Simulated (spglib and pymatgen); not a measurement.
Space group P-1 (No. 2); a = 5.2375 Å, b = 8.0219 Å, c = 8.2666 Å, α = 62.01°, β = 74.25°, γ = 85.33°

```tsv
atom	site	symmetry	x	y	z
Gd	2i	1	0.0711	0.2510	0.0178
Cu	1b	-1	0.0000	0.0000	0.5000
Te	2i	1	0.5092	0.2692	0.3485
S	2i	1	0.2538	0.7463	0.2536
O	2i	1	0.1456	0.5855	0.2444
O	2i	1	0.1387	0.7467	0.4361
O	2i	1	0.4529	0.2612	0.7813
O	2i	1	0.1778	0.9192	0.0948
O	2i	1	0.7446	0.4380	0.1124
O	2i	1	0.2687	0.1869	0.2590
O	2i	1	0.7475	0.0715	0.3448
```

Problem. Generate every atomic position in the conventional cell.

Solution. 21 atoms, in fractional coordinates:

```
atom       x       y       z
----  ------  ------  ------
Gd    0.0711  0.2510  0.0178
Gd    0.9289  0.7490  0.9822
Cu    0.0000  0.0000  0.5000
Te    0.4908  0.7308  0.6515
Te    0.5092  0.2692  0.3485
S     0.2538  0.7463  0.2536
S     0.7462  0.2537  0.7464
O     0.1456  0.5855  0.2444
O     0.8544  0.4145  0.7556
O     0.1387  0.7467  0.4361
O     0.8613  0.2533  0.5639
O     0.4529  0.2612  0.7813
O     0.5471  0.7388  0.2187
O     0.1778  0.9192  0.0948
O     0.8222  0.0808  0.9052
O     0.2554  0.5620  0.8876
O     0.7446  0.4380  0.1124
O     0.2687  0.1869  0.2590
O     0.7313  0.8131  0.7410
O     0.2525  0.9285  0.6552
O     0.7475  0.0715  0.3448
```

Coordinates from mp-1190515 of the Materials Project (computed, not measured). Worked out with spglib and pymatgen to 0.01 Å.
